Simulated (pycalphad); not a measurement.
An equivalent pycalphad script:

```python
from pycalphad import Database, equilibrium, calculate, variables as v
import numpy as np
db = Database('COST507.tdb')
comps = ['AL', 'ZN', 'SN', 'VA']
phases = ['BCT_A5', 'FCC_A1', 'HCP_ZN', 'LIQUID']
eq = equilibrium(db, comps, phases, {v.X('ZN'): 0.0048, v.X('SN'): 0.0242, v.T: np.arange(1100, 349, -25), v.P: 101325, v.N: 1}, output=['HM', 'SM'])
```

Source of the numbers: pycalphad with the COST 507 light-alloy database (1999); pressure 1 atm. These are 1990s assessments: newer ones move some temperatures and phases. Phase fractions are per mole of atoms.

Results at three of the temperatures:

```
T = 1075.00 K, P = 101325 Pa, N = 1 mol of atoms
G = -50049 J/mol, H = 33782 J/mol, S = 77.98 J/(mol K)  (SER reference)
chemical potentials (J/mol): Al -48529, Zn -106908, Sn -99765
phase             fraction      x(Al)      x(Zn)      x(Sn)
LIQUID              1.0000     0.9710     0.0048     0.0242
```

```
T = 1000.00 K, P = 101325 Pa, N = 1 mol of atoms
G = -44286 J/mol, H = 31407 J/mol, S = 75.69 J/(mol K)  (SER reference)
chemical potentials (J/mol): Al -42901, Zn -96761, Sn -89420
phase             fraction      x(Al)      x(Zn)      x(Sn)
LIQUID              1.0000     0.9710     0.0048     0.0242
```

```
T = 800.00 K, P = 101325 Pa, N = 1 mol of atoms
G = -30985 J/mol, H = 14384 J/mol, S = 56.71 J/(mol K)  (SER reference)
chemical potentials (J/mol): Al -30212, Zn -65296, Sn -55187
phase             fraction      x(Al)      x(Zn)      x(Sn)
FCC_A1              0.9648     0.9941     0.0044     0.0015
LIQUID              0.0352     0.3387     0.0153     0.6459
```

Changes of the phase set, refined by bisection:

| T (°C) | phases above | phases below |
|---|---|---|
| 644.1 | liquid | fcc + liquid |
| 225.9 | fcc + liquid | bct (Sn) + fcc + liquid |
| 225.7 | bct (Sn) + fcc + liquid | bct (Sn) + fcc |

FCC_A1 is fcc.
